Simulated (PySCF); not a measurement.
Gas-phase reaction: CH₃GeH₃ + C₃H₆ (cyclic) = Ge(CH₃)₄

Computed with PySCF and rigid-rotor harmonic-oscillator thermochemistry at 1 bar. † marks an energy on the PBE0/def2-TZVP geometry and frequencies; other levels use their own. 6-31G* has spherical d functions here. All species are closed-shell singlets. B3LYP is the form with VWN-RPA correlation. Ge: all electrons, no relativistic terms. The harmonic model lacks anharmonicity and excited electronic states, which grow with temperature; levels with a mode under 35 cm⁻¹ are left out. Internal rotation in CH₃GeH₃, Ge(CH₃)₄ is treated as a harmonic vibration of one conformer, which makes the entropy rough.

ΔH° and ΔS° at 298 K: B3LYP/6-31G* -171 kJ, -127 J/K; HF/6-31G* -161 kJ, -132 J/K; HF/def2-TZVP† -170 kJ, -128 J/K.

**Question.** With the heat capacities included, give log10 K (1 bar) at 600, 800, 1000, 1200, 2000 K from B3LYP/6-31G*, HF/6-31G*, HF/def2-TZVP†.

**Answer.** 
```tsv
T (K)	B3LYP/6-31G*	HF/6-31G*	HF/def2-TZVP†
600	8.5	7.4	8.3
800	4.9	4.1	4.8
1000	2.8	2.1	2.7
1200	1.4	0.8	1.4
2000	-1.3	-1.7	-1.3
```
